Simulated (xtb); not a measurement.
Input for xtb: GFN-FF on C3H3NO (SMILES c1cnoc1).

```
$ xtb mol.xyz --gfnff --sp --chrg 0 --uhf 0
8

C      0.00877220     0.73247992    -0.26735734
C      1.08358327    -0.14373547     0.04012039
N      0.66818000    -1.30443734     0.46834435
O     -0.72487096    -1.22583736     0.45551018
C     -1.08624394    -0.01183329     0.01667255
H      0.05098357     1.74144511    -0.63597476
H      2.14474363     0.03555951    -0.03736719
H     -2.14514778     0.17635893    -0.03994818
```

The log:

```
[...]
           -------------------------------------------------
          |                Calculation Setup                |
           -------------------------------------------------



          ==================== Thresholds ====================
          CN  :   150.00000
          rep :   500.00000
          disp:  2500.00000
          HB1 :   250.00000
          HB2 :   450.00000

          Pauling EN used:
          Z : 1  EN :  2.20
          Z : 6  EN :  2.55
          Z : 7  EN :  3.04
          Z : 8  EN :  3.44
          electric field strengths (au): 0.000

           -------------------------------------------------
          |           Force Field Initialization            |
           -------------------------------------------------

          distances ...
          ----------------------------------------
          generating topology and atomic info file ...
          pair mat ...
          computing topology distances matrix with Floyd-Warshall algo ...
          making topology EEQ charges ...
          #fragments for EEQ constrain: 1
          ----------------------------------------
          generating topology and atomic info file ...
          pair mat ...
          computing topology distances matrix with Floyd-Warshall algo ...
          making topology EEQ charges ...
          #fragments for EEQ constrain: 1
          rings ...
          # BATM   24
          # H in HB   3
          doing iterative Hueckel for 1 subsystem(s) ...

  atom   neighbors  erfCN metchar sp-hybrid imet pi  qest     coordinates
    1  C       3    2.83   0.00         2    0    1  -0.019    0.016577    1.384186   -0.505232
    2  C       3    2.96   0.00         2    0    1   0.020    2.047676   -0.271621    0.075817
    3  N       2    2.01   0.00         2    0    1  -0.027    1.262677   -2.465029    0.885043
    4  O       2    1.96   0.00         3    0    1  -0.278   -1.369808   -2.316497    0.860789
    5  C       3    2.98   0.00         2    0    1   0.080   -2.052704   -0.022362    0.031507
    6  H       1    0.98   0.00         0    0    0   0.075    0.096345    3.290854   -1.201818
    7  H       1    0.97   0.00         0    0    0   0.076    4.052978    0.067198   -0.070614
    8  H       1    0.97   0.00         0    0    0   0.074   -4.053742    0.333270   -0.075491

          #atoms :   8
          #bonds :   8
          #angl  :   11
          #tors  :   16
          #nmol  :   1
          #optfrag :   1
           -------------------------------------------------
          |                   G F N - F F                   |
          |          A general generic force-field          |
          |                  Version 1.0.3                  |
           -------------------------------------------------
          Number of HB bonds (bound hydrogen)     144
          Number of HB bonds (unbound hydrogen)   36
          Number of XB bonds                      0

 E+G (total)                   0 d,  0 h,  0 min,  0.000 sec
 distance/D3 list               ...        0 min,  0.000 sec (  0.946%)
 non bonded repulsion           ...        0 min,  0.000 sec ( 17.348%)
 dCN                            ...        0 min,  0.000 sec (  3.153%)
 EEQ energy and q               ...        0 min,  0.000 sec ( 11.247%)
 D3                             ...        0 min,  0.000 sec ( 12.422%)
 EEQ gradient                   ...        0 min,  0.000 sec (  2.397%)
 bonds                          ...        0 min,  0.000 sec (  5.849%)
 bend and torsion               ...        0 min,  0.000 sec ( 16.145%)
 bonded ATM                     ...        0 min,  0.000 sec (  5.678%)
Note: The following floating-point exceptions are signalling: IEEE_UNDERFLOW_FLAG IEEE_DENORMAL
normal termination of xtb
 HB/XB (incl list setup)        ...        0 min,  0.000 sec ( 19.740%)

         :::::::::::::::::::::::::::::::::::::::::::::::::::::
         ::                     SUMMARY                     ::
         :::::::::::::::::::::::::::::::::::::::::::::::::::::
         :: total energy              -1.582579895287 Eh    ::
         :: gradient norm              0.068496632060 Eh/a0 ::
         ::.................................................::
         :: bond energy               -1.656781890890 Eh    ::
         :: angle energy               0.006764729893 Eh    ::
         :: torsion energy             0.000000000000 Eh    ::
         :: repulsion energy           0.108300693074 Eh    ::
         :: electrostat energy        -0.038072356640 Eh    ::
         :: dispersion energy         -0.003049043205 Eh    ::
         :: HB energy                  0.000000000000 Eh    ::
         :: XB energy                  0.000000000000 Eh    ::
         :: bonded atm energy          0.000257972481 Eh    ::
         :: external energy            0.000000000000 Eh    ::
         :: add. restraining           0.000000000000 Eh    ::
         :: total charge              -0.000000000000 e     ::
         :::::::::::::::::::::::::::::::::::::::::::::::::::::

           -------------------------------------------------
          |                Property Printout                |
           -------------------------------------------------

molecular dipole:
                 x           y           z       tot (Debye)
 q only:        0.211       1.027      -0.377       2.832

           -------------------------------------------------
          | TOTAL ENERGY               -1.582579895287 Eh   |
          | GRADIENT NORM               0.068496632060 Eh/α |
           -------------------------------------------------
########################################################################
[WARNING] Runtime exception occurred
-1- gfnff_setup: Could not read topology file.
########################################################################

------------------------------------------------------------------------
------------------------------------------------------------------------
 total:
 SCF:
```

The run finished.

Cost: very roughly 0.03 core-seconds.
